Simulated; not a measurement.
ZrPbO3: a form to analyse

```
CELL_PARAMETERS angstrom
      4.16220     0.00000     0.00000
      0.00000     4.16220     0.00000
      0.00000     0.00000     4.32136
ATOMIC_POSITIONS crystal
  Zr 0.50000 0.50000 0.44639
  Pb 0.00000 0.00000 0.01868
  O  0.50000 0.50000 0.90323
  O  0.50000 0.00000 0.36885
  O  0.00000 0.50000 0.36885
```

### Question
Find the space group, the conventional cell and the occupied Wyckoff positions.

### Answer
Tetragonal, point group 4mm, Pearson symbol tP5; the primitive cell holds 5 atoms. Sites, in one of the equivalent choices of origin:

Space group P4mm (No. 99); a = 4.1622 Å, b = 4.1622 Å, c = 4.3214 Å, α = 90.00°, β = 90.00°, γ = 90.00°

```csv
atom,site,symmetry,x,y,z
Zr,1b,4mm,0.5000,0.5000,0.4464
Pb,1a,4mm,0.0000,0.0000,0.0187
O,1b,4mm,0.5000,0.5000,0.9032
O,2c,2mm.,0.0000,0.5000,0.3689
```

Cell and atoms are relaxed ones (PBE, not spin-polarised, no dispersion term). The cell is a decorated prototype, which may or may not be a known phase. By spglib and pymatgen, symprec 0.01 Å.
